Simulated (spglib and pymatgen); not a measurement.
LaP₅ structure problem

Input:

```xyz
24
Lattice="5.6431 0.0000 0.0000 0.0000 9.7341 0.0000 -2.7823 0.0000 9.2642" Properties=species:S:1:pos:R:3 pbc="T T T"
La    -2.1246     2.4335     8.8159
La     4.9853     7.3006     0.4484
La    -0.6088     2.4335     4.4283
La     3.4695     7.3006     4.8359
P      1.7012     5.7042     2.8793
P      1.1596     4.0299     6.3849
P      1.1596     0.8371     6.3849
P      1.7012     8.8970     2.8793
P     -1.6399     5.3440     8.0006
P      4.5006     4.3901     1.2636
P      4.5006     0.4770     1.2636
P     -1.6399     9.2571     8.0006
P      0.4506     5.7967     7.5263
P      2.4102     3.9374     1.7380
P      2.4102     0.9296     1.7380
P      0.4506     8.8045     7.5263
P      2.2385     2.4335     3.3676
P      0.6223     7.3006     5.8967
P     -0.4375     5.3061     3.1665
P      3.2982     4.4280     6.0977
P      3.2982     0.4390     6.0977
P     -0.4375     9.2951     3.1665
P      0.7127     2.4335     7.8709
P      2.1480     7.3006     1.3933
```

Q: What is the symmetry of this crystal? Give space group, standard cell and sites.

A: Monoclinic, point group 2/m, Pearson symbol mP24; the primitive cell holds 24 atoms. Sites, in one of the equivalent choices of origin:

Space group P2₁/m (No. 11); a = 5.643 Å, b = 9.734 Å, c = 9.673 Å, α = 90.00°, β = 106.72°, γ = 90.00°

```json
[
 {"atom": "La", "site": "2e", "symmetry": "m", "x": "0.0927", "y": "0.2500", "z": "0.9516"},
 {"atom": "La", "site": "2e", "symmetry": "m", "x": "0.1278", "y": "0.2500", "z": "0.4780"},
 {"atom": "P", "site": "4f", "symmetry": "1", "x": "0.5453", "y": "0.0860", "z": "0.6892"},
 {"atom": "P", "site": "4f", "symmetry": "1", "x": "0.8648", "y": "0.0490", "z": "0.1364"},
 {"atom": "P", "site": "4f", "symmetry": "1", "x": "0.5196", "y": "0.0955", "z": "0.1876"},
 {"atom": "P", "site": "2e", "symmetry": "m", "x": "0.5759", "y": "0.2500", "z": "0.3635"},
 {"atom": "P", "site": "4f", "symmetry": "1", "x": "0.0910", "y": "0.5451", "z": "0.3418"},
 {"atom": "P", "site": "2e", "symmetry": "m", "x": "0.4548", "y": "0.7500", "z": "0.1504"}
]
```

Coordinates from mp-1185167 of the Materials Project (computed, not measured). By spglib and pymatgen, symprec 0.01 Å.
